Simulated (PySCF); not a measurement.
Gas-phase reaction: Ga₂F₆ + Cl₂ = 2 GaCl + 6 F

Energies from PySCF, thermal terms from the rigid-rotor harmonic-oscillator model, ideal gas at 1 bar. † marks an energy on the PBE0/def2-TZVP geometry and frequencies. Open shells (unrestricted): F (multiplicity 2); the rest are closed-shell singlets. Spin-orbit splitting is ignored; it lowers the true energy and changes the entropy of F. Ga: all electrons, no relativistic terms. Ga₂F₆: computed as isolated molecules; such fragments, hydroxides, amides, oligomers or adducts are transient or little studied in the gas.

M06-2X/def2-TZVP† gives ΔH°(298 K) = 2333 kJ.

Question: What do PBE0/def2-SVP†, ωB97X-V/def2-TZVP†, ωB97M-V/def2-TZVP† give?

Answer: PBE0/def2-SVP†: 2218 kJ; ωB97X-V/def2-TZVP†: 2284 kJ; ωB97M-V/def2-TZVP†: 2254 kJ. For scale, ΔH°(298 K) is 2333 kJ at this level, 2254 kJ at ωB97M-V/def2-TZVP†, and runs from 1448 to 2786 kJ over the 18 levels computed.
